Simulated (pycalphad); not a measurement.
**Effect of Fe content in Ti-Fe-Mn**

All values are pycalphad results on the COST 507 light-alloy database (1999) (1 atm), not direct measurements. The data set is of 1999 and partly superseded. The system is extrapolated from its subsystems; higher-order compounds may be missing. Amounts are mole fractions of atoms.

```json
[
 {"alloy": "Ti-2.05Fe-7.28Mn (at.%)", "liquidus (K)": "?", "first solid": "bcc", "solidus (K)": "?", "phases at 950 K": "?"},
 {"alloy": "Ti-4.1Fe-7.28Mn (at.%)", "liquidus (K)": "1767", "first solid": "bcc", "solidus (K)": "1607", "phases at 950 K": "bcc 1.00"},
 {"alloy": "Ti-8.19Fe-7.28Mn (at.%)", "liquidus (K)": "1679", "first solid": "bcc", "solidus (K)": "1508", "phases at 950 K": "bcc 1.00"},
 {"alloy": "Ti-12.29Fe-7.28Mn (at.%)", "liquidus (K)": "1586", "first solid": "bcc", "solidus (K)": "1432", "phases at 950 K": "bcc 1.00"},
 {"alloy": "Ti-16.38Fe-7.28Mn (at.%)", "liquidus (K)": "1493", "first solid": "bcc", "solidus (K)": "1371", "phases at 950 K": "bcc 0.88, LAVES_C14 0.07, FETI 0.05"}
]
```

Task: Some entries are withheld; supply them.

Result: 
- Ti-2.05Fe-7.28Mn (at.%), liquidus (K): 1808
- Ti-2.05Fe-7.28Mn (at.%), solidus (K): 1669
- Ti-2.05Fe-7.28Mn (at.%), phases at 950 K: bcc 0.97, hcp 0.03

Database names, with the compositions (at.%) that they take in these runs: LAVES_C14: Mn 19-51 Ti 34-46 Fe 14-35; FETI: Ti 50 Fe 50.
